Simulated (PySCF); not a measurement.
Gas-phase reaction: 3 C4H8 (trans-2-butene) = 3 C2H6 + C6H6

Method: PySCF energies plus ideal-gas RRHO corrections (1 bar). The comparison is the NASA 1993 polynomial table, which mixes measured and estimated data. † marks an energy on the PBE0/def2-TZVP geometry and frequencies. CCSD(T) freezes the core. All species are closed-shell singlets. CCSD(T) isn't extrapolated to the basis-set limit. The harmonic model lacks anharmonicity and excited electronic states, which grow with temperature; levels with a mode under 35 cm⁻¹ are left out. Internal rotation in C4H8 (trans-2-butene), C2H6 is treated as a harmonic vibration of one conformer, which makes the entropy rough. The table's entry may be an old estimate for C4H8 (trans-2-butene) (not checked at source).

| level | ΔH°(298 K), kJ | minus table | ΔG°(2500 K), kJ |
|---|---|---|---|
| table | -135.7 | - | -269.5 |
| CCSD(T)/def2-SVP† | -137.2 | -1.5 | -265.1 |
| HF/def2-TZVP† | -145.4 | -9.7 | -273.3 |
| PBE/def2-TZVP† | -144.7 | -9.0 | -272.6 |
| LDA/def2-TZVP† | -131.6 | 4.1 | -259.5 |
| ωB97M-V/def2-TZVP† | -138.7 | -3.0 | -266.6 |
